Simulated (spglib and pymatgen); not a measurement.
```yaml
crystal:
  lattice:
    - [3.74071, -3.74969, 0.00000]
    - [3.74071, 3.74969, 0.00000]
    - [-3.70733, 0.00000, 6.05173]
  atoms:
    - { symbol: Cr, position: [0.00000, 0.50000, 0.00000] }
    - { symbol: Cr, position: [0.50000, 0.00000, 0.50000] }
    - { symbol: Ni, position: [0.50000, 0.50000, 0.50000] }
    - { symbol: Ni, position: [0.50000, 0.50000, 0.00000] }
    - { symbol: P, position: [0.12275, 0.87725, 0.75000] }
    - { symbol: P, position: [0.87725, 0.12275, 0.25000] }
    - { symbol: O, position: [0.36396, 0.63604, 0.25000] }
    - { symbol: O, position: [0.63604, 0.36396, 0.75000] }
    - { symbol: O, position: [0.82126, 0.31208, 0.12533] }
    - { symbol: O, position: [0.17874, 0.68792, 0.87467] }
    - { symbol: O, position: [0.68792, 0.17874, 0.37467] }
    - { symbol: O, position: [0.31208, 0.82126, 0.62533] }
    - { symbol: O, position: [0.81542, 0.80972, 0.60060] }
    - { symbol: O, position: [0.18458, 0.19028, 0.39940] }
    - { symbol: O, position: [0.19028, 0.18458, 0.89940] }
    - { symbol: O, position: [0.80972, 0.81542, 0.10060] }
```

Question: Convert this structure to an XYZ file.

Answer: 
```xyz
16
Lattice="3.7407 -3.7497 0.0000 3.7407 3.7497 0.0000 -3.7073 0.0000 6.0517" Properties=species:S:1:pos:R:3 pbc="T T T"
Cr     1.8704     1.8748     0.0000
Cr     0.0167    -1.8748     3.0259
Ni     1.8870     0.0000     3.0259
Ni     3.7407     0.0000     0.0000
P      0.9602     2.8291     4.5388
P      2.8139    -2.8291     1.5129
O      2.8139     1.0202     1.5129
O      0.9602    -1.0202     4.5388
O      3.7749    -1.9093     0.7585
O     -0.0008     1.9093     5.2933
O      1.8529    -1.9093     2.2674
O      1.9212     1.9093     3.7843
O      3.8526    -0.0214     3.6347
O     -0.0785     0.0214     2.4171
O     -1.9321    -0.0214     5.4429
O      5.7062     0.0214     0.6088
```

The structure is the DFT-relaxed one (GGA, GGA+U or r2SCAN) of Materials Project entry mp-1226272. Worked out with spglib and pymatgen to 0.01 Å.
